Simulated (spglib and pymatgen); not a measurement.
Space group P6₃/mcm (No. 193); a = b = 8.4602 Å, c = 6.4739 Å, α = β = 90.00°, γ = 120.00°

```json
[
 {"atom": "Dy", "site": "4d", "symmetry": "3.2", "x": "0.3333", "y": "0.6667", "z": "0.0000"},
 {"atom": "Dy", "site": "6g", "symmetry": "m2m", "x": "0.2203", "y": "0.2203", "z": "0.2500"},
 {"atom": "Ge", "site": "6g", "symmetry": "m2m", "x": "0.5905", "y": "0.5905", "z": "0.2500"},
 {"atom": "C", "site": "2b", "symmetry": "-3.m", "x": "0.0000", "y": "0.0000", "z": "0.0000"}
]
```

Task: What layers does a cut along (100) meet, and what is the surface unit cell?

Result: Surface mesh 6.474 Å × 8.460 Å, angle 90.0°, area 54.77 Å². The stacking repeats (up to a lateral shift) every 7.327 Å. Layers (atoms within 0.1 Å grouped), per mesh:

| layer | height (Å) | atoms | gap to next (Å) |
|---|---|---|---|
| 1 | 0.00 | C2 Dy2 Ge2 | 1.61 |
| 2 | 1.61 | Dy2 | 0.83 |
| 3 | 2.44 | Dy2 | 0.56 |
| 4 | 3.00 | Ge2 | 1.33 |
| 5 | 4.33 | Ge2 | 0.56 |
| 6 | 4.88 | Dy2 | 0.83 |
| 7 | 5.71 | Dy2 | 1.61 |

The structure is the DFT-relaxed one (GGA, GGA+U or r2SCAN) of Materials Project entry mp-1106133. Worked out with spglib and pymatgen to 0.01 Å.
